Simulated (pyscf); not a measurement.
7 gas-phase steps of one pattern: four-centre exchange on the singlet surface, Br–H + H–Sn or Cl–H + H–Si or F–H + Ge–H or H–I + H–Si broken and Br–Sn + H–H or Cl–Si + H–H or F–Ge + H–H or H–H + I–Si formed. PySCF, gas phase, ωB97X-D3(BJ)/def2-SVP geometries. Electronic energies in eV, from the separated reactants; ΔE‡ at ωB97M-D3(BJ)/def2-TZVP, beside the barrier at B3LYP-D3(BJ)/def2-TZVP on the same structures. Rows were drawn at random from the steps of this pattern with a verified saddle, stable references and no exit in the data more than 5 kcal/mol lower.

```json
[
 {"row": "1", "step": "H₂N–SiH₂–NH–SiH₂–NH₂ + HCl → H₂N–SiH₂–NH–SiH(NH₂)–Cl + H₂", "ΔE‡(B3LYP-D3(BJ))": "0.85", "ΔE‡": "0.92"},
 {"row": "2", "step": "H₃C–SiH₂–Cl + HCl -> H₃C–SiH(Cl)–Cl + H₂", "ΔE‡(B3LYP-D3(BJ))": "1.28", "ΔE‡": "1.33"},
 {"row": "3", "step": "H₃Sn–SnH₃ + HBr → Br–SnH₂–SnH₃ + H₂", "ΔE‡(B3LYP-D3(BJ))": "1.02", "ΔE‡": "1.24"},
 {"row": "4", "step": "H₃C–SiH(Cl)–Cl + HCl → H₃C–Si(Cl)(Cl)–Cl + H₂", "ΔE‡(B3LYP-D3(BJ))": "1.53", "ΔE‡": "1.59"},
 {"row": "5", "step": "F–Si(SiH₃)(SiH₃)–SiH₃ + HCl → F–Si(SiH₃)(SiH₃)–SiH₂–Cl + H₂", "ΔE‡(B3LYP-D3(BJ))": "1.10", "ΔE‡": "?"},
 {"row": "6", "step": "HI + I–SiH(I)–I -> I–Si(I)(I)–I + H₂", "ΔE‡(B3LYP-D3(BJ))": "1.73", "ΔE‡": "1.96"},
 {"row": "7", "step": "H₃Ge–GeH₃ + HF -> F–GeH₂–GeH₃ + H₂", "ΔE‡(B3LYP-D3(BJ))": "1.54", "ΔE‡": "1.62"}
]
```

Task: From a straight line through the complete rows, estimate the missing barrier and say how far the line can be trusted.

Result: Over the 6 complete rows the means are +1.32 (ΔE‡(B3LYP-D3(BJ))) and 1.44 (ΔE‡); least squares gives b = 1.03 and a = 0.08 eV, with residuals of 0.08 eV (root mean square; largest 0.11, row 3). For row 5: 0.08 + 1.03 × (+1.10) = 1.21 eV. The computed barrier is 1.11 eV, 0.10 under the line. The line follows the complete rows closely. Each barrier is that of the saddle found. Elements up to Kr have no core potential and no relativistic terms here. Elements past Kr carry the def2 core potentials, without spin-orbit coupling.
